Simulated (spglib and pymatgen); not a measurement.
```cif
data_C15Os5Y12
_chemical_formula_sum 'Y12 Os5 C15'
_space_group_name_H-M_alt 'P-62m'
_space_group_IT_number 189
_space_group_name_Hall 'P -6 -2'
_cell_length_a 10.71910
_cell_length_b 10.71910
_cell_length_c 5.07170
_cell_angle_alpha 90.000
_cell_angle_beta 90.000
_cell_angle_gamma 120.000
loop_
_atom_site_label
_atom_site_type_symbol
_atom_site_symmetry_multiplicity
_atom_site_Wyckoff_symbol
_atom_site_fract_x
_atom_site_fract_y
_atom_site_fract_z
_atom_site_occupancy
Y1 Y 3 f 0.00000 0.20650 0.00000 1
Y2 Y 6 k 0.18440 0.45590 0.50000 1
Y3 Y 3 f 0.00000 0.56500 0.00000 1
Os1 Os 3 g 0.16110 0.16110 0.50000 1
Os2 Os 2 c 0.33333 0.66667 0.00000 1
C1 C 3 g 0.33550 0.33550 0.50000 1
C2 C 3 g 0.79290 0.79290 0.50000 1
C3 C 3 g 0.45990 0.45990 0.50000 1
C4 C 6 j 0.18610 0.46940 0.00000 1
```

Problem. List the strongest reflections for Ag Kα radiation (λ = 0.560885 Å).

Solution. Simulated powder pattern, Ag Kα, λ = 0.560885 Å (kinematic, ideal powder, no thermal factors, no anomalous dispersion; the 30 strongest lines at most, above 1 %, up to 2θ = 30°):

```json
[
 {"2θ (°)": "3.46", "d (Å)": "9.283", "I/Imax (%)": "7.9", "hkl": "(1 0 -1 0)"},
 {"2θ (°)": "6.00", "d (Å)": "5.360", "I/Imax (%)": "20", "hkl": "(1 1 -2 0)"},
 {"2θ (°)": "7.23", "d (Å)": "4.451", "I/Imax (%)": "39", "hkl": "(1 0 -1 1)"},
 {"2θ (°)": "9.17", "d (Å)": "3.509", "I/Imax (%)": "9.9", "hkl": "(2 1 -3 0)"},
 {"2θ (°)": "11.15", "d (Å)": "2.885", "I/Imax (%)": "100", "hkl": "(2 1 -3 1)"},
 {"2θ (°)": "12.19", "d (Å)": "2.642", "I/Imax (%)": "35", "hkl": "(3 0 -3 1)"},
 {"2θ (°)": "12.51", "d (Å)": "2.575", "I/Imax (%)": "57", "hkl": "(3 1 -4 0)"},
 {"2θ (°)": "12.70", "d (Å)": "2.536", "I/Imax (%)": "48", "hkl": "(0002)"},
 {"2θ (°)": "13.60", "d (Å)": "2.369", "I/Imax (%)": "39", "hkl": "(2 2 -4 1)"},
 {"2θ (°)": "14.03", "d (Å)": "2.296", "I/Imax (%)": "16", "hkl": "(3 1 -4 1)"},
 {"2θ (°)": "15.13", "d (Å)": "2.130", "I/Imax (%)": "8.7", "hkl": "(3 2 -5 0)"},
 {"2θ (°)": "15.92", "d (Å)": "2.026", "I/Imax (%)": "14", "hkl": "(4 1 -5 0)"},
 {"2θ (°)": "17.15", "d (Å)": "1.881", "I/Imax (%)": "13", "hkl": "(4 1 -5 1)"},
 {"2θ (°)": "17.86", "d (Å)": "1.807", "I/Imax (%)": "44", "hkl": "(3 1 -4 2)"},
 {"2θ (°)": "19.80", "d (Å)": "1.631", "I/Imax (%)": "8.5", "hkl": "(3 2 -5 2)"},
 {"2θ (°)": "20.40", "d (Å)": "1.584", "I/Imax (%)": "10", "hkl": "(5 1 -6 1)"},
 {"2θ (°)": "20.41", "d (Å)": "1.583", "I/Imax (%)": "14", "hkl": "(4 1 -5 2)"},
 {"2θ (°)": "20.89", "d (Å)": "1.547", "I/Imax (%)": "8.8", "hkl": "(6 0 -6 0)"},
 {"2θ (°)": "21.22", "d (Å)": "1.523", "I/Imax (%)": "19", "hkl": "(2 1 -3 3)"},
 {"2θ (°)": "21.79", "d (Å)": "1.484", "I/Imax (%)": "7.6", "hkl": "(3 0 -3 3)"},
 {"2θ (°)": "22.13", "d (Å)": "1.461", "I/Imax (%)": "8.5", "hkl": "(4 3 -7 1)"},
 {"2θ (°)": "22.62", "d (Å)": "1.430", "I/Imax (%)": "9.9", "hkl": "(2 2 -4 3)"},
 {"2θ (°)": "23.74", "d (Å)": "1.364", "I/Imax (%)": "16", "hkl": "(6 1 -7 1)"},
 {"2θ (°)": "24.52", "d (Å)": "1.321", "I/Imax (%)": "11", "hkl": "(6 0 -6 2)"},
 {"2θ (°)": "24.77", "d (Å)": "1.308", "I/Imax (%)": "8.6", "hkl": "(4 3 -7 2)"},
 {"2θ (°)": "25.01", "d (Å)": "1.295", "I/Imax (%)": "7.4", "hkl": "(4 4 -8 1)"},
 {"2θ (°)": "25.25", "d (Å)": "1.283", "I/Imax (%)": "7.3", "hkl": "(5 3 -8 1)+(7 0 -7 1)"},
 {"2θ (°)": "25.26", "d (Å)": "1.282", "I/Imax (%)": "7.6", "hkl": "(5 2 -7 2)"},
 {"2θ (°)": "28.55", "d (Å)": "1.137", "I/Imax (%)": "11", "hkl": "(3 1 -4 4)"},
 {"2θ (°)": "29.95", "d (Å)": "1.085", "I/Imax (%)": "7.6", "hkl": "(6 1 -7 3)"}
]
```

The structure is the DFT-relaxed one (GGA, GGA+U or r2SCAN) of Materials Project entry mp-1207812. Analysis: spglib and pymatgen, 0.01 Å.
